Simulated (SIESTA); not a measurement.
Convergence study of shifted k-point meshes for HgI2 (Cm, 6 atoms in the cell)

```
CELL_PARAMETERS angstrom
      2.47054    -3.70807     0.00000
      2.47054     3.70807     0.00000
      0.00000     0.00000    13.92668
ATOMIC_POSITIONS crystal
  Hg 0.65651 0.34349 0.00484
  Hg 0.34349 0.65651 0.50125
  I  0.60265 0.39735 0.63110
  I  0.39735 0.60265 0.13110
  I  0.08497 0.91503 0.37094
  I  0.91503 0.08497 0.87094
```

Method of the run: GGA PBEsol, numerical atomic orbitals DZP, PseudoDojo PBEsol standard norm-conserving potentials (rewritten from UPF to PSML) (SIESTA 5.4.2).

Base settings: XC.functional = GGA; XC.authors = PBEsol; potentials = PseudoDojo PBEsol standard; PAO.BasisSize = DZP; PAO.EnergyShift = 0.005 Ry; MeshCutoff = 350 Ry; kgrid.MonkhorstPack = 6 6 2; OccupationFunction = FD; ElectronicTemperature = 20 meV; MaxSCFIterations = 150.

Only quantities that move along the ladder and can be compared are tabulated.

The starting cell comes from a database of computed structures (which also holds hypothetical and non-ambient phases and stackings), without a prior relaxation at this level. Its lattice was rescaled by up to half a per cent. One atom was moved a little off its site on purpose. Values carry the incompleteness of an atom-centred basis.

```tsv
kgrid.MonkhorstPack	free energy less the last step's (meV/atom)	pressure (GPa)	largest difference of a force vector from the last step's (eV/Å)
2 2 1 shifted by 0.5 0.5 0.5	-111.03	-2.60	0.163
3 3 1 shifted by 0.5 0.5 0.5	-17.47	-1.68	0.021
4 4 1 shifted by 0.5 0.5 0.5	-4.16	-1.47	0.015
4 4 2 shifted by 0.5 0.5 0.5	-2.06	-1.44	0.003
5 5 2 shifted by 0.5 0.5 0.5	-0.35	-1.40	0.001
6 6 2 shifted by 0.5 0.5 0.5	-0.07	-1.39	0.000
7 7 2 shifted by 0.5 0.5 0.5	-0.02	-1.39	0.000
8 8 3 shifted by 0.5 0.5 0.5	0.00	-1.39	0.000
9 9 3 shifted by 0.5 0.5 0.5	0.00	-1.39	0.000
10 10 3 shifted by 0.5 0.5 0.5	0.00	-1.39	0.000
12 12 4 shifted by 0.5 0.5 0.5	0.00	-1.39	0.000
13 13 4 shifted by 0.5 0.5 0.5	0.00	-1.39	0.000
14 14 5 shifted by 0.5 0.5 0.5	0.00	-1.39	0.000
16 16 5 shifted by 0.5 0.5 0.5	0.00	-1.39	0.000
17 17 5 shifted by 0.5 0.5 0.5	0.00	-1.39	0.000
```

Coarsest kgrid.MonkhorstPack that holds the forces within 0.005 eV/Å of the last step, with all finer ones: 4 4 2 shifted by 0.5 0.5 0.5; the step before is off by 0.015 eV/Å.

Coarsest kgrid.MonkhorstPack that holds the pressure within 0.2 GPa of the last step, with all finer ones: 4 4 1 shifted by 0.5 0.5 0.5; the step before is off by 0.30 GPa.

Coarsest kgrid.MonkhorstPack that holds the free energy within 5 meV/atom of the last step, with all finer ones: 4 4 1 shifted by 0.5 0.5 0.5; the step before is off by 17 meV/atom.
